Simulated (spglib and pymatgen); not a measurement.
Space group Pnma (No. 62); a = 7.9117 Å, b = 5.9141 Å, c = 10.4442 Å, α = β = γ = 90.00°

```json
[
 {"atom": "K", "site": "4c", "symmetry": ".m.", "x": "0.3399", "y": "0.2500", "z": "0.0814"},
 {"atom": "Ba", "site": "4c", "symmetry": ".m.", "x": "0.0078", "y": "0.2500", "z": "0.8078"},
 {"atom": "Mn", "site": "4c", "symmetry": ".m.", "x": "0.2677", "y": "0.2500", "z": "0.4181"},
 {"atom": "O", "site": "4c", "symmetry": ".m.", "x": "0.1958", "y": "0.2500", "z": "0.5742"},
 {"atom": "O", "site": "8d", "symmetry": "1", "x": "0.1991", "y": "0.0100", "z": "0.3417"},
 {"atom": "O", "site": "4c", "symmetry": ".m.", "x": "0.4845", "y": "0.2500", "z": "0.4206"}
]
```

The cell is strained by +3 % along [111]; perpendicular directions and fractional coordinates are kept.

Question: Which space group has the crystal after this change?

Answer: Triclinic, point group -1 (order 2, from 8), Pearson symbol aP28. Geometry alone; nothing is said of energy. Sites in one of the equivalent settings:

Space group P-1 (No. 2); a = 5.9445 Å, b = 7.9843 Å, c = 10.6107 Å, α = 88.64°, β = 88.98°, γ = 89.22°

```
atom  site  symmetry       x       y       z
----  ----  --------  ------  ------  ------
K       2i         1  0.7500  0.1601  0.5814
K       2i         1  0.2500  0.3399  0.0814
Ba      2i         1  0.2500  0.5078  0.6922
Ba      2i         1  0.2500  0.0078  0.8078
Mn      2i         1  0.2500  0.2677  0.4181
Mn      2i         1  0.2500  0.7677  0.0819
O       2i         1  0.2500  0.1958  0.5742
O       2i         1  0.7500  0.3042  0.0742
O       2i         1  0.0100  0.1991  0.3417
O       2i         1  0.0100  0.6991  0.1583
O       2i         1  0.4900  0.6991  0.1583
O       2i         1  0.4900  0.1991  0.3417
O       2i         1  0.2500  0.4845  0.4206
O       2i         1  0.2500  0.9845  0.0794
```

Coordinates from mp-1192441 of the Materials Project (computed, not measured). By spglib and pymatgen, symprec 0.01 Å.
